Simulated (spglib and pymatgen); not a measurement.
Film: SmInCu, P-62m (No. 189), a = b = 7.5148 Å, c = 4.0180 Å, α = β = 90.00°, γ = 120.00°.

Substrate: Si, Fd-3m, origin choice 1 (No. 227), a = b = c = 5.4437 Å, α = β = γ = 90.00°; face (001).

Q: Find a small coincidence cell for low-index faces of SmInCu on Si (001), and its misfit.

A: This is not unique; one that fits is lattice matching after Zur and McGill, cells up to 250 Å², about 3 % in length and 1 % in angle, strain as put on the film; geometry alone, chemistry at the interface ignored.

| film face | film meshes | substrate meshes | area (Å²) | side 1 (Å) | side 2 (Å) | angle (°) | strain 1 (%) | strain 2 (%) |
|---|---|---|---|---|---|---|---|---|
| (001) | 3 | 10 | 148.2 | 7.70 | 19.63 | 78.7 | +2.4 | -1.3 |
| (100) | 7 | 14 | 207.4 | 8.61 | 24.34 | 81.9 | +1.0 | -3.0 |
| (110) | none | – | – | – | – | – | – | – |
| (101) | 1 | 4 | 59.3 | 7.70 | 8.61 | 63.4 | +2.4 | +1.0 |

Si: Structure: Materials Project mp-149, relaxed with DFT.

The structure is the DFT-relaxed one (GGA, GGA+U or r2SCAN) of Materials Project entry mp-1179530. By spglib and pymatgen, symprec 0.01 Å.
